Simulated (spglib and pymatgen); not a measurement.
## Ce2(InSn)3 in Pmmm

Space group Pmmm (No. 47); a = 4.742 Å, b = 4.843 Å, c = 9.179 Å, α = 90.00°, β = 90.00°, γ = 90.00°

| atom | site | symmetry | x | y | z |
|---|---|---|---|---|---|
| Ce | 2q | mm2 | 0.0000 | 0.0000 | 0.2460 |
| In | 2t | mm2 | 0.5000 | 0.5000 | 0.2524 |
| In | 1g | mmm | 0.0000 | 0.5000 | 0.5000 |
| Sn | 1e | mmm | 0.0000 | 0.5000 | 0.0000 |
| Sn | 1d | mmm | 0.5000 | 0.0000 | 0.5000 |
| Sn | 1b | mmm | 0.5000 | 0.0000 | 0.0000 |

Problem. Decompose the zone-centre vibrations into irreducible representations and say which are IR or Raman active.

Solution. Point group mmm, 8 atoms in the primitive cell, 24 modes. Γ = 2Ag + 2B2g + 2B3g + 6B1u + 6B2u + 6B3u. Acoustic: B1u + B2u + B3u. IR active: 5B1u + 5B2u + 5B3u. Raman active: 2Ag + 2B2g + 2B3g. Silent: none. (Labels as in phonopy's character tables, standard setting.)

The structure is the DFT-relaxed one (GGA, GGA+U or r2SCAN) of Materials Project entry mp-1227310. Analysis: spglib and pymatgen, 0.01 Å.
